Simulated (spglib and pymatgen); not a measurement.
Total pair distribution g(r) of the ideal crystal, all pairs weighted alike, broadened by a Gaussian of σ = 0.08 Å:

```
r (Å) | g(r)
      2.4 |  0.00
      2.5 |  0.05
      2.6 | ##### 0.83
      2.7 | ################## 3.08
      2.8 | ######################## 4.09
      2.9 | ############################## 5.01
      3.0 | ################## 2.98
      3.1 | ### 0.49
      3.2 | # 0.24
      3.3 | #### 0.61
      3.4 | ############ 1.95
      3.5 | ############ 1.94
      3.6 | ## 0.42
      3.7 |  0.02
      3.8 |  0.00
      3.9 |  0.00
      4.0 |  0.00
      4.1 |  0.00
      4.2 |  0.00
      4.3 | # 0.18
      4.4 | ######## 1.34
      4.5 | ############# 2.16
      4.6 | ##### 0.89
      4.7 | ###### 0.94
      4.8 | ######### 1.50
      4.9 | ######## 1.38
      5.0 | ####### 1.12
      5.1 | ########## 1.73
      5.2 | ##### 0.85
      5.3 | # 0.09
      5.4 |  0.08
      5.5 | ###### 0.99
      5.6 | ##################### 3.55
      5.7 | ######################### 4.17
      5.8 | ########## 1.62
      5.9 | ### 0.42
      6.0 | # 0.14
```

Q: To which candidate does the pair distribution belong?
A) Hf2Pt3, I4/mmm (No. 139), a = b = 3.4550 Å, c = 14.6861 Å, α = β = γ = 90.00°
B) PtSe2, P-3m1 (No. 164), a = b = 3.7173 Å, c = 5.8201 Å, α = β = 90.00°, γ = 120.00°
C) Ge2Pt, Pnnm (No. 58), a = 5.7411 Å, b = 6.2216 Å, c = 2.9888 Å, α = β = γ = 90.00°
D) HfPt, Cmcm (No. 63), a = 3.3697 Å, b = 10.3203 Å, c = 4.2631 Å, α = β = γ = 90.00°

A: A, Hf2Pt3, I4/mmm (No. 139), a = b = 3.4550 Å, c = 14.6861 Å, α = β = γ = 90.00°

Other candidates: PtSe2, DFT-relaxed, Materials Project mp-1115; Ge2Pt, DFT-relaxed, Materials Project mp-1543; HfPt, DFT-relaxed, Materials Project mp-1007691.

Coordinates from mp-1070103 of the Materials Project (computed, not measured). Worked out with spglib and pymatgen to 0.01 Å.
